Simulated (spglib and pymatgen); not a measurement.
Input:

```xyz
4
Lattice="2.0159 1.1639 7.4927 -2.0159 1.1639 7.4927 0.0000 -2.3277 7.4927" Properties=species:S:1:pos:R:3 pbc="T T T"
Tb     2.0159     1.1639     7.4927
Tl     0.0000     0.0000    11.2390
S      0.0000     0.0000    16.4774
S      0.0000     0.0000     6.0006
```

**Question.** Determine the space group and list the independent atoms.

**Answer.** Trigonal, point group -3m, Pearson symbol hR4; the primitive cell holds 4 atoms. Sites, in one of the equivalent choices of origin:

Space group R-3m, hexagonal axes (No. 166); a = 4.032 Å, b = 4.032 Å, c = 22.478 Å, α = 90.00°, β = 90.00°, γ = 120.00°

```
atom  site  symmetry       x       y       z
----  ----  --------  ------  ------  ------
Tb      3a       -3m  0.0000  0.0000  0.0000
Tl      3b       -3m  0.0000  0.0000  0.5000
S       6c        3m  0.0000  0.0000  0.2670
```

The structure is the DFT-relaxed one (GGA, GGA+U or r2SCAN) of Materials Project entry mp-999119. Analysis: spglib and pymatgen, 0.01 Å.
